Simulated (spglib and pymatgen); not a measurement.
Space group P-62m (No. 189); a = b = 7.6668 Å, c = 3.9727 Å, α = β = 90.00°, γ = 120.00°

```tsv
atom	site	symmetry	x	y	z
Dy	3f	m2m	0.0000	0.5938	0.0000
Cd	3g	m2m	0.7419	0.7419	0.5000
Au	2d	-6..	0.3333	0.6667	0.5000
Au	1a	-62m	0.0000	0.0000	0.0000
```

All Dy atoms are moved by 0.15 Å along [001], the rest is kept.

Problem. Which space group has the crystal after this change?

Solution. Trigonal, point group 3m (order 6, from 12), Pearson symbol hP9. Geometry alone; nothing is said of energy. Sites in one of the equivalent settings:

Space group P31m (No. 157); a = b = 7.667 Å, c = 3.973 Å, α = β = 90.00°, γ = 120.00°

| atom | site | symmetry | x | y | z |
|---|---|---|---|---|---|
| Dy | 3c | ..m | 0.4062 | 0.4062 | 0.0378 |
| Cd | 3c | ..m | 0.7419 | 0.7419 | 0.5000 |
| Au | 2b | 3.. | 0.3333 | 0.6667 | 0.5000 |
| Au | 1a | 3.m | 0.0000 | 0.0000 | 0.0000 |

Structure: Materials Project mp-1206542, relaxed with DFT. (spglib and pymatgen; tolerance 0.01 Å.)
